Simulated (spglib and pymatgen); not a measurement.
## Ba(MgPb)2 in P4/nmm

Space group P4/nmm, origin choice 1 (No. 129); a = 4.9782 Å, b = 4.9782 Å, c = 12.3171 Å, α = 90.00°, β = 90.00°, γ = 90.00°

| atom | site | symmetry | x | y | z |
|---|---|---|---|---|---|
| Ba | 2c | 4mm | 0.5000 | 0.0000 | 0.2495 |
| Mg | 2c | 4mm | 0.0000 | 0.5000 | 0.3645 |
| Mg | 2a | -4m2 | 0.0000 | 0.0000 | 0.0000 |
| Pb | 2b | -4m2 | 0.5000 | 0.5000 | 0.5000 |
| Pb | 2c | 4mm | 0.0000 | 0.5000 | 0.1337 |

Question: Describe the stacking of atomic layers parallel to (101) and the surface mesh of an ideal cut.

Answer: Surface mesh 4.978 Å × 13.285 Å, angle 90.0°, area 66.14 Å². The stacking repeats (up to a lateral shift) every 4.615 Å. Layers (atoms within 0.1 Å grouped), per mesh:

```
layer  height (Å)  atoms  gap to next (Å)
-----  ----------  -----  ---------------
1            0.00    Ba2             1.15
2            1.16  Pb Mg             0.62
3            1.78  Pb Mg             1.07
4            2.84  Mg Pb             0.62
5            3.46  Mg Pb             1.15
```

The structure is the DFT-relaxed one (GGA, GGA+U or r2SCAN) of Materials Project entry mp-20452. (spglib and pymatgen; tolerance 0.01 Å.)
